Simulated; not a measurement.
Band structure of TiPd (P1, 2 atoms in the cell).

```
TiPd
1.0
    3.17580     0.00000     0.00000
    0.00000     3.17580     0.00000
    0.00000     0.00000     3.17580
Ti Pd
1 1
Cartesian
  1.62240   1.60025   1.59788
 -0.03450  -0.01235  -0.00998
```

Computed with LDA (PW92), PAW files made with PBE (plane waves).

Settings: kpoints.mp_grid.grid = 9 9 9; hamiltonian.xc = lda; hamiltonian.pseudopotentials = {kind: paw} (an earlier, softer set of the program's PAW files); scf.occupations.method = gaussian; scf.occupations.width = 0.05 eV; kpoints.band_path.npoints = 8.

The starting cell comes from a database of computed structures (which also holds hypothetical and non-ambient phases and stackings), without a prior relaxation at this level. Its atoms were displaced at random from the sites of space group no. 221. Spin polarisation is off.

Levels in eV from the Fermi level, bands 12 to 18:
| point | 12 | 13 | 14 | 15 | 16 | 17 | 18 |
|---|---|---|---|---|---|---|---|
| Γ | -3.08 | -3.06 | -3.06 | 0.38 | 0.40 | 2.08 | 2.08 |
| X | -3.38 | -3.37 | -2.68 | -0.87 | -0.62 | 0.33 | 0.34 |
| M | -4.00 | -1.97 | -0.80 | 0.42 | 0.47 | 0.88 | 2.12 |
| R | -1.93 | -1.93 | -1.73 | -1.73 | -1.73 | 2.26 | 2.27 |

Bands cross the Fermi level along this path, so the cell is metallic at this level.

Keys are those of the program.
